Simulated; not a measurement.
Bond stretch in Mo(Cp)2(H)2, C₁₀H₁₂Mo, singlet. The Mo1–H23 bond (Mo1 also carries C, C, C, C, C, C, C, C, C, C, H; H23 carries nothing else) is varied alone, starting from the PBE0/def2-SVP, def2 effective core potentials past Kr optimised geometry.

Computed with unrestricted PBE0/def2-SVP, def2 effective core potentials past Kr run with an electronic-structure code.

### Question
Relative to R = 1.68 Å, what are the energies at R = 1.38, 1.59, 2.24, 2.74 Å?

### Answer
22.1 kcal/mol at 1.38 Å, 1.4 kcal/mol at 1.59 Å, 25.4 kcal/mol at 2.24 Å, 52.7 kcal/mol at 2.74 Å.

The unrestricted determinant behind UKS-PBE0 is spin-contaminated at 2.74 to 4.81 Å (<S²> up to 1.0, against 0.00 for a pure singlet).
